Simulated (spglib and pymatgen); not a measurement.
Ce2C(NO)2: one structure

```
Ce2C(NO)2
1.0
    3.91735     0.00000     0.00000
   -1.95868     3.39252     0.00000
    0.00000     0.00000     8.36117
Ce C N O
2 1 2 2
Direct
  0.33333   0.66667   0.32199
  0.66667   0.33333   0.67801
  0.00000   0.00000   0.00000
  0.00000   0.00000   0.14797
  0.00000   0.00000   0.85203
  0.33333   0.66667   0.60484
  0.66667   0.33333   0.39516
```

Q: Compute the reciprocal basis b1, b2, b3 (a_i·b_j = 2π δ_ij).

A: rows in 1/Å:
```
1.6039  0.9260  0.0000
0.0000  1.8521  0.0000
0.0000  0.0000  0.7515
```

Zone volume 2.232 Å⁻³.

Q: How many irreducible k-points remain of a Γ-centred 12×12×4 mesh, with time reversal?

A: 69 of 576.

Q: Which high-symmetry points and path would a band plot use?

A: One answer among several that fit: the path of Hinuma et al. (seekpath, lattice type hP2): Γ–M, M–K, K–Γ, Γ–A, A–L, L–H, H–A, L–M, H–K.

```
point      k1      k2      k3
-----  ------  ------  ------
Γ      0.0000  0.0000  0.0000
M      0.5000  0.0000  0.0000
K      0.3333  0.3333  0.0000
A      0.0000  0.0000  0.5000
L      0.5000  0.0000  0.5000
H      0.3333  0.3333  0.5000
```

Coordinates from mp-1025352 of the Materials Project (computed, not measured). By spglib and pymatgen, symprec 0.01 Å.
